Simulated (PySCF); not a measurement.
Gas-phase reaction: GeSe + 3 F2 ⇌ SeF4 + GeF2

Computed with PySCF (xtb for GFN2) and rigid-rotor harmonic-oscillator thermochemistry at 1 bar. † marks an energy on the PBE0/def2-TZVP geometry and frequencies; other levels use their own. MP2 and CCSD(T) freeze the core. 6-31G* has spherical d functions here. All species are closed-shell singlets. Ge, Se: all electrons, no relativistic terms. MP2 isn't extrapolated to the basis-set limit; its ΔH°(298 K) is -1370.0 kJ in def2-SVP and -1498.6 kJ in def2-TZVPP. CCSD(T) isn't extrapolated to the basis-set limit; its ΔH°(298 K) is -1279.1 kJ in def2-SVP and -1406.5 kJ in def2-TZVPP. The harmonic model lacks anharmonicity and excited electronic states, which grow with temperature; levels with a mode under 35 cm⁻¹ are left out. Warning, point group unlike the PBE0 one: SeF4 (GFN2-xTB).

| level | ΔE electronic, kJ | ΔH°(298 K), kJ | ΔS°(298 K), J/K | ΔG°(1800 K), kJ |
|---|---|---|---|---|
| BLYP/def2-TZVP† | -1389 | -1384 | -270 | -922 |
| CCSD(T)/def2-SVP† | -1285 | -1279 | -270 | -818 |
| GFN2-xTB | -1381 | -1375 | -254 | -945 |
| HF/6-31G* | -1384 | -1378 | -275 | -905 |
| M06-2X/def2-TZVP† | -1510 | -1504 | -270 | -1043 |
| MP2/def2-SVP† | -1376 | -1370 | -270 | -909 |
| PBE0/def2-QZVP† | -1469 | -1463 | -270 | -1002 |
| PBE0/def2-SVP† | -1371 | -1365 | -270 | -904 |
| r2SCAN/def2-TZVP† | -1473 | -1467 | -270 | -1006 |
| LDA/def2-TZVP† | -1533 | -1527 | -270 | -1066 |
| ωB97M-V/def2-TZVP† | -1472 | -1467 | -270 | -1005 |
ΔH° is lowest at LDA/def2-TZVP† and highest at CCSD(T)/def2-SVP†. No reference value is set beside these.
